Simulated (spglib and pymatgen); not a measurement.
BiOF structure problem

```cif
data_Bi2F2O2
_chemical_formula_sum 'Bi2 O2 F2'
_space_group_name_H-M_alt 'P21'
_space_group_IT_number 4
_space_group_name_Hall 'P 2yb'
_cell_length_a 4.00549
_cell_length_b 4.01446
_cell_length_c 5.83502
_cell_angle_alpha 90.000
_cell_angle_beta 90.007
_cell_angle_gamma 90.000
loop_
_space_group_symop_operation_xyz
  'x, y, z'
  '-x, y+1/2, -z'
loop_
_atom_site_label
_atom_site_type_symbol
_atom_site_symmetry_multiplicity
_atom_site_Wyckoff_symbol
_atom_site_fract_x
_atom_site_fract_y
_atom_site_fract_z
_atom_site_occupancy
Bi1 Bi 2 a 0.24790 0.25595 0.28293 1
O1 O 2 a 0.24875 0.75309 0.49874 1
F1 F 2 a 0.75802 0.24702 0.00163 1
```

**Question.** Which lines does a powder of this crystal give with neutron radiation (λ = 1.5401 Å)?

**Answer.** Simulated powder pattern, neutron, λ = 1.5401 Å (kinematic, ideal powder, no thermal factors, coherent scattering alone; the 30 strongest lines at most, above 1 %, up to 2θ = 90°):

| 2θ (°) | I/Imax (%) | hkl |
|---|---|---|
| 26.93 | 24 | (011) |
| 26.97 | 24 | (-1 0 1)+(101) |
| 44.51 | 100 | (112)+(-1 1 2) |
| 45.12 | 26 | (020) |
| 45.23 | 26 | (200) |
| 52.20 | 4.9 | (013) |
| 52.22 | 5.0 | (103)+(-1 0 3) |
| 53.35 | 14 | (-1 2 1)+(121) |
| 53.42 | 14 | (211)+(-2 1 1) |
| 57.38 | 4.7 | (-1 1 3)+(113) |
| 63.72 | 11 | (004) |
| 65.80 | 29 | (220) |
| 68.34 | 3.1 | (014) |
| 71.44 | 6.3 | (123)+(-1 2 3) |
| 71.50 | 3.4 | (-2 1 3) |
| 71.51 | 2.8 | (213) |
| 72.37 | 4.4 | (031) |
| 72.55 | 4.4 | (-3 0 1)+(301) |
| 72.83 | 4.1 | (-1 1 4)+(114) |
| 81.47 | 16 | (024) |
| 81.54 | 8.1 | (-2 0 4) |
| 81.55 | 8.3 | (204) |
| 82.85 | 40 | (132)+(-1 3 2) |
| 83.00 | 20 | (-3 1 2) |
| 83.01 | 20 | (312) |
| 85.73 | 3.7 | (-1 2 4)+(124) |
| 85.80 | 2.7 | (214) |
| 88.61 | 2.4 | (033) |
| 89.59 | 7.1 | (231)+(-2 3 1) |
| 89.68 | 7.1 | (-3 2 1)+(321) |

Coordinates from mp-1399519 of the Materials Project (computed, not measured). (spglib and pymatgen; tolerance 0.01 Å.)
